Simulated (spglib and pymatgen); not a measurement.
# Rb₃PO₄ structure problem

This cell was written in a non-standard basis with a shifted origin.

```
Rb3PO4
1.0
   11.68455     8.43347     6.16980
    0.00000     0.00000     6.16980
   11.68455     0.00000     0.00000
O P Rb
16 4 12
Direct
  0.56647   0.33669   0.00213
  0.06647   0.56453   0.28429
  0.21742   0.10926   0.22935
  0.21742   0.13941   0.01450
  0.71742   0.49006   0.75517
  0.36837   0.03479   0.48239
  0.21742   0.49006   0.72935
  0.56647   0.56453   0.50213
  0.71742   0.10926   0.25517
  0.86837   0.03479   0.70023
  0.21742   0.45991   0.51450
  0.71742   0.45991   0.97002
  0.06647   0.33669   0.78429
  0.36837   0.26263   0.98239
  0.86837   0.26263   0.20023
  0.71742   0.13941   0.47002
  0.21742   0.27127   0.12749
  0.71742   0.32805   0.85703
  0.21742   0.32805   0.62749
  0.71742   0.27127   0.35703
  0.95990   0.99824   0.85627
  0.21742   0.91092   0.81463
  0.71742   0.68840   0.16989
  0.97494   0.48320   0.62825
  0.71742   0.91092   0.66989
  0.47494   0.60108   0.84123
  0.95990   0.11612   0.35627
  0.21742   0.68840   0.31463
  0.97494   0.60108   0.12825
  0.45990   0.99824   0.14329
  0.47494   0.48320   0.34123
  0.45990   0.11612   0.64329
```

**Question.** Reduce this cell to its standard setting and name the space group.

**Answer.** Orthorhombic, point group mmm, Pearson symbol oP32; the primitive cell holds 32 atoms. Sites, in one of the equivalent choices of origin:

Space group Pnma (No. 62); a = 11.685 Å, b = 8.433 Å, c = 6.170 Å, α = β = γ = 90.00°

| atom | site | symmetry | x | y | z |
|---|---|---|---|---|---|
| Rb | 4c | .m. | 0.4276 | 0.2500 | 0.3613 |
| Rb | 8d | 1 | 0.1435 | 0.5075 | 0.3089 |
| P | 4c | .m. | 0.1148 | 0.2500 | 0.7216 |
| O | 8d | 1 | 0.1089 | 0.0990 | 0.8639 |
| O | 4c | .m. | 0.2278 | 0.2500 | 0.5897 |
| O | 4c | .m. | 0.0129 | 0.2500 | 0.5596 |

The structure is the DFT-relaxed one (GGA, GGA+U or r2SCAN) of Materials Project entry mp-558170. By spglib and pymatgen, symprec 0.01 Å.
